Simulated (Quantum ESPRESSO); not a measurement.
Short convergence ladders for ZrC (I4mm, 2 atoms in the cell)

```yaml
crystal:
  lattice:
    - [1.66669, -1.66669, 2.35705]
    - [1.66669, 1.66669, 2.35705]
    - [-1.66669, -1.66669, 2.35705]
  atoms:
    - { symbol: Zr, position: [0.02121, 0.98939, 0.98939] }
    - { symbol: C, position: [0.00000, 0.50000, 0.50000] }
```

Base method: PBE, PseudoDojo standard norm-conserving (PBE) pseudopotentials (plane waves; Quantum ESPRESSO).

Base settings: ecutwfc = 85 Ry; occupations = smearing; smearing = fd; degauss = 0.0073499 Ry; potentials = {Zr: Zr.upf, C: C.upf}; K_POINTS = automatic 5 5 5 0 0 0; conv_thr = 1e-10 Ry; mixing_beta = 0.3.

The count of work is k-points × plane waves × bands × iterations; it is no time. Core times come from one kind of shared machine, to one figure; runs under 30 s give none.

**The cutoff for other potential files**

Level: DFT, PBE, plane waves, PSlibrary ultrasoft (PBE) pseudopotentials.

In this ladder: pseudopotentials = {Zr: Zr.pbe-spn-rrkjus_psl.1.0.0.UPF, C: C.pbe-n-rrkjus_psl.1.0.0.UPF}. Moved along: ecutrho.

The second cell is the first with its lattice scaled by 0.98.

The mesh stays at the base's, so the ladder's end is converged at best in this setting alone.

Only quantities that move along the ladder and can be compared are tabulated.

```tsv
ecutwfc	free energy less the last step's (meV/atom)	energy of the compressed cell less the first (meV/atom)	pressure (GPa)	largest difference of a force vector from the last step's (eV/Å)	count of work / last
25 Ry	632.59	20.10	-30.03	0.001	0.087
30 Ry	198.23	40.98	-11.42	0.019	0.14
38 Ry	33.46	34.26	-1.81	0.004	0.18
47 Ry	15.85	33.48	-0.35	0.000	0.24
55 Ry	11.70	33.49	-0.42	0.000	0.31
66 Ry	5.55	33.45	-0.41	0.001	0.44
82 Ry	1.70	33.38	-0.23	0.000	0.64
110 Ry	0.00	33.36	-0.22	0.000	1.0
```

Coarsest ecutwfc that holds the pressure within 1 GPa of the last step, with all finer ones: 47 Ry, at 0.24 of the last step's count of work; the step before is off by 1.6 GPa.

Coarsest ecutwfc that holds the free energy within 5 meV/atom of the last step, with all finer ones: 82 Ry; the step before is off by 5.6 meV/atom.

Coarsest ecutwfc that holds the forces within 0.01 eV/Å of the last step, with all finer ones: 38 Ry, at 0.18 of the last step's count of work; the step before is off by 0.019 eV/Å.

At the lowest cutoff the pressure lies 29.8 GPa under the last step's, the usual sign of Pulay stress in an incomplete plane-wave basis.

**The cutoff for other potential files**

Level: DFT, PBE, plane waves, GBRV 1.5 ultrasoft (PBE) pseudopotentials.

In this ladder: pseudopotentials = {Zr: zr_pbe_v1.uspp.F.UPF, C: c_pbe_v1.2.uspp.F.UPF}. Moved along: ecutrho.

The second cell is the first with its lattice scaled by 0.98.

The mesh stays at the base's, so the ladder's end is converged at best in this setting alone.

Only quantities that move along the ladder and can be compared are tabulated.

| ecutwfc | free energy less the last step's (meV/atom) | energy of the compressed cell less the first (meV/atom) | pressure (GPa) | largest difference of a force vector from the last step's (eV/Å) | count of work / last |
|---|---|---|---|---|---|
| 18 Ry | 274.55 | 41.09 | -18.99 | 0.015 | 0.11 |
| 22 Ry | 39.28 | 33.87 | -3.39 | 0.002 | 0.14 |
| 28 Ry | 7.83 | 32.11 | -0.54 | 0.000 | 0.21 |
| 34 Ry | 6.64 | 31.87 | -0.51 | 0.000 | 0.28 |
| 40 Ry | 4.48 | 31.90 | -0.59 | 0.000 | 0.36 |
| 48 Ry | 2.44 | 31.77 | -0.50 | 0.000 | 0.47 |
| 60 Ry | 1.87 | 31.76 | -0.51 | 0.000 | 0.65 |
| 80 Ry | 0.00 | 31.71 | -0.52 | 0.000 | 1.0 |

State of the free energy at the end of the ladder: still drifting one way, by 2.4 meV/atom over the last two steps, so the last step is no safe reference.

Coarsest ecutwfc that holds the energy of the compressed cell less the first within 1 meV/atom of the last step, with all finer ones: 28 Ry, at 0.21 of the last step's count of work; the step before is off by 2.2 meV/atom.

Coarsest ecutwfc that holds the forces within 0.005 eV/Å of the last step, with all finer ones: 22 Ry, at 0.14 of the last step's count of work; the step before is off by 0.015 eV/Å.

At the lowest cutoff the pressure lies 18.5 GPa under the last step's, the usual sign of Pulay stress in an incomplete plane-wave basis.

**The relaxed cell against the cutoff**

On ZrC (Fm-3m, 2 atoms in the cell): atoms on their sites.

In this ladder: calculation = vc-relax; tprnfor = default; tstress = default.

The mesh stays at the base's, so the ladder's end is converged at best in this setting alone.

Only quantities that move along the ladder and can be compared are tabulated.

| ecutwfc | relaxed volume (Å³/atom) | relaxation steps | core time / last (rough) |
|---|---|---|---|
| 42 Ry | 12.245 | 3 | – |
| 51 Ry | 12.757 | 3 | – |
| 59 Ry | 12.956 | 2 | – |
| 72 Ry | 13.049 | 2 | – |
| 85 Ry | 13.065 | 2 | 0.5 |
| 102 Ry | 13.067 | 2 | 0.6 |
| 128 Ry | 13.067 | 2 | 0.6 |
| 170 Ry | 13.067 | 2 | 1 |

Coarsest ecutwfc that holds the relaxed volume within 0.026 Å³/atom of the last step, with all finer ones: 72 Ry; the step before is off by 0.11 Å³/atom.

At the lowest cutoff the cell relaxes to a volume 6.3 % smaller than at the highest.

On the base run: the starting cell has typed, rounded lattice constants, without a prior relaxation at this level. Its lattice was rescaled by up to half a per cent. One atom was moved a little off its site on purpose. Without a gap this mesh is coarse (it stands for a supercell whose shortest vector is 17 Å).
